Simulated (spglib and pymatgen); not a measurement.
# LiMgAlH$_{6}$ structure problem

A powder of LiMgAlH6 is trigonal.

Simulated powder pattern, Cu Kα, λ = 1.54184 Å (kinematic, ideal powder, no thermal factors, no anomalous dispersion; the 18 strongest lines at most, above 1 %, up to 2θ = 90°):

```
2θ (°)  I/Imax (%)
------  ----------
22.22           52
24.06           44
30.28          100
32.98           49
39.00           60
40.13           33
41.28           17
45.34          6.5
47.38           12
50.15           19
51.98          6.3
58.09           48
62.13           20
65.30           14
68.50          8.5
70.64           11
71.41          9.2
85.24          9.1
```

**Question.** What lattice and cell parameters give these lines?

**Answer.** Centring P, a = 8.0005 Å, b = 8.0005 Å, c = 4.3738 Å, α = 90.00°, β = 90.00°, γ = 120.00°. Lines: 22.22° (1 1 -2 0), 24.06° (0 1 -1 1)+(1 0 -1 1), 30.28° (1 1 -2 1), 32.98° (2 0 -2 1)+(0 2 -2 1), 39.00° (3 0 -3 0), 40.13° (1 2 -3 1)+(2 1 -3 1), 41.28° (0002), 45.34° (2 2 -4 0), 47.38° (1 1 -2 2), 50.15° (2 2 -4 1), 51.98° (1 3 -4 1)+(3 1 -4 1), 58.09° (3 0 -3 2)+(0 3 -3 2), 62.13° (2 3 -5 1)+(3 2 -5 1), 65.30° (4 1 -5 1)+(1 4 -5 1), 68.50° (1 1 -2 3), 70.64° (3 3 -6 0), 71.41° (5 0 -5 1)+(0 5 -5 1), 85.24° (3 3 -6 2). The structure behind the pattern has space group P321 (No. 150); the lines alone need not fix it.

Coordinates from mp-1193498 of the Materials Project (computed, not measured). (spglib and pymatgen; tolerance 0.01 Å.)
